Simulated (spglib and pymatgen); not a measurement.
Pm3Nd structure problem

Pm$_{3}$Nd: tetragonal, a = 5.1881 Å, b = 5.1881 Å, c = 10.3427 Å, α = 90.00°, β = 90.00°, γ = 90.00°.

**Question.** Give the spacings of the planes (-1 2 3) and (122) and the angle between them.

**Answer.** d(-1 2 3) = 1.925 Å, d(122) = 2.117 Å, angle between normals 46.9°; both lie in the zone [-2 5 -4].

**Question.** Give the spacings of the planes (-1 2 0) and (0 3 -2) and the angle between them.

**Answer.** d(-1 2 0) = 2.320 Å, d(0 3 -2) = 1.640 Å, angle between normals 32.0°; both lie in the zone [-4 -2 -3].

**Question.** Give the spacings of the planes (0 2 -1) and (012) and the angle between them.

**Answer.** d(0 2 -1) = 2.516 Å, d(012) = 3.663 Å, angle between normals 59.2°; both lie in the zone [100].

Structure: Materials Project mp-1186523, relaxed with DFT. Analysis: spglib and pymatgen, 0.01 Å.
